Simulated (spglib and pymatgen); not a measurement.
Space group R-3m, hexagonal axes (No. 166); a = b = 9.4190 Å, c = 7.3981 Å, α = β = 90.00°, γ = 120.00°

```csv
atom,site,symmetry,x,y,z
La,3a,-3m,0.0000,0.0000,0.0000
Co,18g,.2,0.3658,0.3658,0.5000
Co,18h,.m,0.0918,0.1836,0.3702
B,18h,.m,0.1864,0.3729,0.0425
```

### Question
Describe the stacking of atomic layers parallel to (110) and the surface mesh of an ideal cut.

### Answer
Surface mesh 5.971 Å × 7.341 Å, angle 113.4°, area 40.23 Å². The stacking repeats (up to a lateral shift) every 4.709 Å. Layers (atoms within 0.1 Å grouped), per mesh:

| layer | height (Å) | atoms | gap to next (Å) |
|---|---|---|---|
| 1 | 0.00 | B2 La Co2 | 1.29 |
| 2 | 1.29 | Co3 | 0.44 |
| 3 | 1.72 | Co2 | 0.35 |
| 4 | 2.08 | B2 | 0.56 |
| 5 | 2.63 | B2 | 0.35 |
| 6 | 2.99 | Co2 | 0.44 |
| 7 | 3.42 | Co3 | 1.29 |

The structure is the DFT-relaxed one (GGA, GGA+U or r2SCAN) of Materials Project entry mp-1106274. By spglib and pymatgen, symprec 0.01 Å.
